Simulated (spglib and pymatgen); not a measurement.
Space group Imma (No. 74); a = 7.3355 Å, b = 10.4698 Å, c = 7.5309 Å, α = β = γ = 90.00°

| atom | site | symmetry | x | y | z |
|---|---|---|---|---|---|
| Na | 4d | .2/m. | 0.2500 | 0.2500 | 0.7500 |
| Na | 4a | 2/m.. | 0.0000 | 0.0000 | 0.0000 |
| V | 4b | 2/m.. | 0.0000 | 0.0000 | 0.5000 |
| Ni | 4c | .2/m. | 0.2500 | 0.2500 | 0.2500 |
| F | 4e | mm2 | 0.0000 | 0.2500 | 0.1495 |
| F | 8h | m.. | 0.0000 | 0.0917 | 0.7310 |
| F | 16j | 1 | 0.2988 | 0.1168 | 0.0632 |

### Question
What layers does a cut along (011) meet, and what is the surface unit cell?

### Answer
Surface mesh 7.335 Å × 7.419 Å, angle 119.6°, area 47.30 Å². The stacking repeats (up to a lateral shift) every 6.114 Å. Layers (atoms within 0.1 Å grouped), per mesh:

```
layer  height (Å)     atoms  gap to next (Å)
-----  ----------  --------  ---------------
1            0.00         F             0.29
2            0.29        F2             0.33
3            0.61  Ni2 Na V             0.33
4            0.94        F2             0.29
5            1.23         F             1.35
6            2.58        F3             0.24
7            2.82         F             0.85
8            3.67     Na3 V             0.85
9            4.52         F             0.24
10           4.77        F3             1.35
```

The structure is the DFT-relaxed one (GGA, GGA+U or r2SCAN) of Materials Project entry mp-1191842. (spglib and pymatgen; tolerance 0.01 Å.)
